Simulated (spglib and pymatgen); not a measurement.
A powder of Zn(CrS2)2 is cubic.

Simulated powder pattern, Cu Kα, λ = 1.54184 Å (kinematic, ideal powder, no thermal factors, no anomalous dispersion; the 18 strongest lines at most, above 1 %, up to 2θ = 90°):

| 2θ (°) | I/Imax (%) |
|---|---|
| 15.34 | 5.6 |
| 25.18 | 40 |
| 29.62 | 100 |
| 30.97 | 1.5 |
| 35.91 | 39 |
| 44.37 | 16 |
| 47.21 | 48 |
| 51.69 | 86 |
| 58.34 | 5.9 |
| 60.71 | 12 |
| 64.55 | 6.9 |
| 66.79 | 1.7 |
| 70.44 | 8.7 |
| 72.60 | 17 |
| 76.13 | 12 |
| 81.68 | 4.4 |
| 83.74 | 12 |
| 87.15 | 8.2 |

**Question.** Index the lines and give the lattice centring and cell parameters.

**Answer.** With 1/d² = (h² + k² + l²)/a², the values of sin²θ stand in the ratios 3 : 8 : 11 : 12 : 16 : 24 : 27 : 32 : 40 : 43 : 48 : 51 : 56 : 59 : 64 : 72 : 75 : 80. Centring F, a = b = c = 10.003 Å, α = β = γ = 90.00°. Lines: 15.34° (111), 25.18° (220), 29.62° (311), 30.97° (222), 35.91° (400), 44.37° (422), 47.21° (511)+(333), 51.69° (440), 58.34° (620), 60.71° (533), 64.55° (444), 66.79° (551)+(711), 70.44° (642), 72.60° (553)+(731), 76.13° (800), 81.68° (822)+(660), 83.74° (751)+(555), 87.15° (840). The structure behind the pattern has space group Fd-3m, origin choice 1 (No. 227); the lines alone need not fix it.

Coordinates from mp-4194 of the Materials Project (computed, not measured). Worked out with spglib and pymatgen to 0.01 Å.
